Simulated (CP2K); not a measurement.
How far to go with shifted k-point meshes: SrO (I4mm, 2 atoms in the cell)

```yaml
crystal:
  lattice:
    - [3.63043, 0.00000, 0.00000]
    - [1.81521, 3.14404, 0.00000]
    - [1.81521, 1.04801, 2.96423]
  atoms:
    - { symbol: Sr, position: [0.00974, 0.00974, 0.99026] }
    - { symbol: O, position: [0.50000, 0.50000, 0.50000] }
```

Method: PBEsol, GPW, DZVP-MOLOPT-PBE-GTH basis, GTH-PBE potentials (POTENTIAL_UZH) in CP2K.

Base settings: CUTOFF = 500 Ry; REL_CUTOFF = 50 Ry; SMEAR/METHOD = FERMI_DIRAC; ELECTRONIC_TEMPERATURE = 580.23 K; KPOINTS/SCHEME = MONKHORST-PACK 4 4 4; GAMMA_CENTERED = T; XC_FUNCTIONAL = PBE:PBESOL; Sr/BASIS_SET = DZVP-MOLOPT-PBE-GTH-q10; Sr/POTENTIAL = GTH-PBE-q10; O/BASIS_SET = DZVP-MOLOPT-PBE-GTH-q6.

In this ladder: GAMMA_CENTERED = default.

Shifted meshes do not hold Γ, so a gap read on them misses any band edge there.

Only quantities that move along the ladder and can be compared are tabulated.

The starting cell has typed, rounded lattice constants, without a prior relaxation at this level. Its lattice was rescaled by up to half a per cent. One atom was moved a little off its site on purpose. Values carry the incompleteness of an atom-centred basis. The potentials were made for another functional than the one used.

| KPOINTS/SCHEME | free energy less the last step's (meV/atom) | pressure (GPa) | largest difference of a force vector from the last step's (eV/Å) | gap on the mesh (eV) |
|---|---|---|---|---|
| MONKHORST-PACK 2 2 2 | -56.07 | 0.79 | 0.079 | 5.780 |
| MACDONALD 3 3 3 0.1666666667 0.1666666667 0.1666666667 | -4.05 | 1.82 | 0.010 | 4.503 |
| MONKHORST-PACK 4 4 4 | -0.39 | 1.90 | 0.002 | 4.000 |
| MACDONALD 5 5 5 0.1 0.1 0.1 | -0.05 | 1.91 | 0.000 | 3.755 |
| MONKHORST-PACK 6 6 6 | -0.01 | 1.91 | 0.000 | 3.618 |
| MACDONALD 7 7 7 0.07142857143 0.07142857143 0.07142857143 | 0.00 | 1.91 | 0.000 | 3.534 |
| MONKHORST-PACK 8 8 8 | 0.00 | 1.91 | 0.000 | 3.479 |
| MACDONALD 9 9 9 0.05555555556 0.05555555556 0.05555555556 | 0.00 | 1.91 | 0.000 | 3.441 |
| MONKHORST-PACK 10 10 10 | 0.00 | 1.91 | 0.000 | 3.414 |
| MACDONALD 11 11 11 0.04545454545 0.04545454545 0.04545454545 | 0.00 | 1.91 | 0.000 | 3.394 |
| MONKHORST-PACK 12 12 12 | 0.00 | 1.91 | 0.000 | 3.378 |
| MACDONALD 13 13 13 0.03846153846 0.03846153846 0.03846153846 | 0.00 | 1.91 | 0.000 | 3.366 |
| MONKHORST-PACK 14 14 14 | 0.00 | 1.91 | 0.000 | 3.356 |
| MONKHORST-PACK 16 16 16 | 0.00 | 1.91 | 0.000 | 3.342 |

Coarsest KPOINTS/SCHEME that holds the free energy within 0.5 meV/atom of the last step, with all finer ones: MONKHORST-PACK 4 4 4; the step before is off by 4.0 meV/atom.

Coarsest KPOINTS/SCHEME that holds the forces within 0.02 eV/Å of the last step, with all finer ones: MACDONALD 3 3 3 0.1666666667 0.1666666667 0.1666666667; the step before is off by 0.079 eV/Å.

Coarsest KPOINTS/SCHEME that holds the pressure within 1 GPa of the last step, with all finer ones: MACDONALD 3 3 3 0.1666666667 0.1666666667 0.1666666667; the step before is off by 1.1 GPa.
